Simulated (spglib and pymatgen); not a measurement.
Space group P6₃/mmc (No. 194); a = b = 4.515 Å, c = 17.031 Å, α = β = 90.00°, γ = 120.00°

| atom | site | symmetry | x | y | z |
|---|---|---|---|---|---|
| Rb | 2c | -6m2 | 0.3333 | 0.6667 | 0.2500 |
| Y | 2a | -3m. | 0.0000 | 0.0000 | 0.0000 |
| Te | 4f | 3m. | 0.6667 | 0.3333 | 0.1001 |

**Question.** Generate every atomic position in the conventional cell.

**Answer.** 8 atoms, in fractional coordinates:

| atom | x | y | z |
|---|---|---|---|
| Rb | 0.3333 | 0.6667 | 0.2500 |
| Rb | 0.6667 | 0.3333 | 0.7500 |
| Y | 0.0000 | 0.0000 | 0.0000 |
| Y | 0.0000 | 0.0000 | 0.5000 |
| Te | 0.3333 | 0.6667 | 0.6001 |
| Te | 0.3333 | 0.6667 | 0.8999 |
| Te | 0.6667 | 0.3333 | 0.1001 |
| Te | 0.6667 | 0.3333 | 0.3999 |

The structure is the DFT-relaxed one (GGA, GGA+U or r2SCAN) of Materials Project entry mp-16764. (spglib and pymatgen; tolerance 0.01 Å.)
